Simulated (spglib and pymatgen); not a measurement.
## BaGdCuSe3 structure problem

```
CELL_PARAMETERS angstrom
      2.10778    -7.06395     0.00000
      2.10778     7.06395     0.00000
      0.00000     0.00000    10.77255
ATOMIC_POSITIONS crystal
  Ba 0.25119 0.74881 0.75000
  Ba 0.74881 0.25119 0.25000
  Gd 0.00000 0.00000 0.00000
  Gd 0.00000 0.00000 0.50000
  Cu 0.52746 0.47254 0.75000
  Cu 0.47254 0.52746 0.25000
  Se 0.63297 0.36703 0.56591
  Se 0.36703 0.63297 0.43409
  Se 0.36703 0.63297 0.06591
  Se 0.63297 0.36703 0.93409
  Se 0.07157 0.92843 0.25000
  Se 0.92843 0.07157 0.75000
```

Problem. Give it as an XYZ file.

Solution. 
```xyz
12
Lattice="2.1078 -7.0639 0.0000 2.1078 7.0639 0.0000 0.0000 0.0000 10.7726" Properties=species:S:1:pos:R:3 pbc="T T T"
Ba     2.1078     3.5152     8.0794
Ba     2.1078    -3.5152     2.6931
Gd     0.0000     0.0000     0.0000
Gd     0.0000     0.0000     5.3863
Cu     2.1078    -0.3880     8.0794
Cu     2.1078     0.3880     2.6931
Se     2.1078    -1.8786     6.0963
Se     2.1078     1.8786     4.6763
Se     2.1078     1.8786     0.7100
Se     2.1078    -1.8786    10.0625
Se     2.1078     6.0528     2.6931
Se     2.1078    -6.0528     8.0794
```

The structure is the DFT-relaxed one (GGA, GGA+U or r2SCAN) of Materials Project entry mp-20157. Worked out with spglib and pymatgen to 0.01 Å.
